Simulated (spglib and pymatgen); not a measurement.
Space group I4₁/a, origin choice 1 (No. 88); a = b = 5.7461 Å, c = 10.0066 Å, α = β = γ = 90.00°

| atom | site | symmetry | x | y | z |
|---|---|---|---|---|---|
| Y | 4a | -4.. | 0.0000 | 0.0000 | 0.0000 |
| Pd | 8d | -1 | 0.2500 | 0.0000 | 0.3750 |
| O | 16f | 1 | 0.1899 | 0.1559 | 0.1978 |

Question: Generate every atomic position in the conventional cell.

Answer: 28 atoms, in fractional coordinates:

```csv
atom,x,y,z
Y,0.0000,0.0000,0.0000
Y,0.0000,0.5000,0.2500
Y,0.5000,0.0000,0.7500
Y,0.5000,0.5000,0.5000
Pd,0.0000,0.2500,0.6250
Pd,0.0000,0.7500,0.6250
Pd,0.2500,0.0000,0.3750
Pd,0.2500,0.5000,0.8750
Pd,0.5000,0.2500,0.1250
Pd,0.5000,0.7500,0.1250
Pd,0.7500,0.0000,0.3750
Pd,0.7500,0.5000,0.8750
O,0.1559,0.3101,0.4478
O,0.1559,0.8101,0.8022
O,0.1899,0.1559,0.1978
O,0.1899,0.6559,0.0522
O,0.3101,0.3441,0.6978
O,0.3101,0.8441,0.5522
O,0.3441,0.1899,0.9478
O,0.3441,0.6899,0.3022
O,0.6559,0.3101,0.3022
O,0.6559,0.8101,0.9478
O,0.6899,0.1559,0.5522
O,0.6899,0.6559,0.6978
O,0.8101,0.3441,0.0522
O,0.8101,0.8441,0.1978
O,0.8441,0.1899,0.8022
O,0.8441,0.6899,0.4478
```

The structure is the DFT-relaxed one (GGA, GGA+U or r2SCAN) of Materials Project entry mp-15053. (spglib and pymatgen; tolerance 0.01 Å.)
